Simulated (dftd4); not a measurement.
C7H15Te, charge +1, singlet, geometry from GFN2-xTB (a state made from the parent by changing its charge); D4 for tpssh run with dftd4.

Input for dftd4:
```
$ dftd4 mol.xyz --func tpssh --charge 1 --json dftd4.json --noedisp --property

# file mol.xyz
23

C      1.61775775     2.04763322    -0.00130895
C      1.76509846     0.59144349     0.13791622
C      3.13143547     0.07015454     0.31152454
Te     0.26328556    -0.77052176     0.07633651
C     -1.69718349     0.35094050    -0.18245205
C     -1.63320134     1.22684012    -1.41776320
C     -2.68121522    -0.79447600    -0.36754900
C     -1.99422934     1.13310199     1.08174803
H      0.67737352     2.41867883     0.39960791
H      1.63951672     2.30553970    -1.06512202
H      2.44980555     2.57348427     0.46520998
H      3.79642204     0.48974127    -0.44721595
H      3.53078659     0.40921877     1.27220879
H      3.18104701    -1.01799004     0.28037633
H     -1.33898655     0.65510504    -2.29657466
H     -0.95489552     2.06702374    -1.29500668
H     -2.62698673     1.63184551    -1.60593413
H     -2.68701596    -1.46035209     0.49632319
H     -3.68616737    -0.39040142    -0.48094845
H     -2.45266194    -1.37563467    -1.26138106
H     -2.97675157     1.59352183     0.98409765
H     -2.01787836     0.48292223     1.95468922
H     -1.27523044     1.93060152     1.25747789
```

It wrote (shortened):

```
                    ____  _____ _____     ____  _  _
      -------------|  _ \|  ___|_   _|---|  _ \| || |------------
     |             | | | | |_    | | ___ | | | | || |_           |
     |             | |_| |  _|   | ||___|| |_| |__   _|          |
     |             |____/|_|     |_|     |____/   |_|            |
     |             ===================================           |
     |            E. Caldeweyher, S. Ehlert & S. Grimme          |
     |          Mulliken Center for Theoretical Chemistry        |
     |                    University of Bonn                     |
      -----------------------------------------------------------

Rational (Becke-Johnson) damping: tpssh-D4-ATM
---------------------
  s6         1.0000
  s8         1.8590
  s9         1.0000
  a1         0.4429
  a2         4.6023
 alp        16.0000
--------------------

Atomic data, radii in Ångström:
------------------------------------------------------
   Z          R(cov)      r4/r2   hardness         EN
------------------------------------------------------
   6 C        1.0000     1.6431     0.4220     2.5500
  52 Te       1.6400     3.0782     0.3798     2.1000
   1 H        0.4267     1.0622     0.4726     2.2000
------------------------------------------------------

Atomic reference systems (in atomic units):
----------------------------------------------------------------------------
   Z        #      CN     q+Z       C6(AA)   #      CN     q+Z       C6(AA)
----------------------------------------------------------------------------
   6 C      1  0.0000  6.0000      49.3833   2  0.9189  5.8288      52.1688
            3  1.9079  5.8579      35.6972   4  2.8312  5.7775      35.8445
            5  3.7487  5.7435      28.6317   6  2.9183  5.8956      32.2504
            7  0.8556  6.2103      25.6194
  52 Te     1  0.0000 24.0000     428.3930   2  0.9490 23.9088     443.6319
            3  1.8995 23.9032     439.1775
   1 H      1  0.0000  1.0000       7.6362   2  0.8942  1.0000       3.0374
----------------------------------------------------------------------------

Atomic properties (in atomic units):
----------------------------------------------------------------------------
     #    Z              CN          q      C6(AA)        C8(AA)   alpha(0)
----------------------------------------------------------------------------
     1    6 C        3.7781    -0.1841     26.9872      780.5168     7.4908
     2    6 C        2.8665    -0.1039     32.2801      933.5968     9.2836
     3    6 C        3.8233    -0.1701     26.6201      769.8996     7.4323
     4   52 Te       1.9796     0.1888    416.0808    42235.4518    37.5880
     5    6 C        3.7787    -0.0644     24.3502      704.2508     7.1153
     6    6 C        3.7777    -0.1977     27.3091      789.8265     7.5354
     7    6 C        3.8359    -0.1906     27.0884      783.4427     7.4958
     8    6 C        3.7806    -0.1964     27.2739      788.8099     7.5300
     9    1 H        0.9248     0.1147      1.6570       20.0306     2.0130
    10    1 H        0.9239     0.1264      1.5626       18.8890     1.9548
    11    1 H        0.9246     0.1341      1.5042       18.1837     1.9180
    12    1 H        0.9242     0.1353      1.4953       18.0753     1.9123
    13    1 H        0.9240     0.1353      1.4957       18.0803     1.9125
    14    1 H        0.9246     0.1343      1.5024       18.1619     1.9168
    15    1 H        0.9247     0.1269      1.5591       18.8464     1.9526
    16    1 H        0.9249     0.1168      1.6390       19.8132     2.0021
    17    1 H        0.9246     0.1302      1.5331       18.5332     1.9363
    18    1 H        0.9244     0.1282      1.5487       18.7217     1.9462
    19    1 H        0.9246     0.1309      1.5284       18.4756     1.9333
    20    1 H        0.9245     0.1283      1.5482       18.7152     1.9458
    21    1 H        0.9246     0.1304      1.5319       18.5183     1.9355
    22    1 H        0.9247     0.1284      1.5473       18.7048     1.9453
    23    1 H        0.9248     0.1182      1.6276       19.6753     1.9951
----------------------------------------------------------------------------

Molecular properties (in atomic units):
----------------------------------------
 molecular C6                5685.3176
 molecular C8              216379.7718
----------------------------------------

Dispersion energy:      -2.7412875711775E-02 Eh

[Info] JSON dump of results written to 'dftd4.json'
```
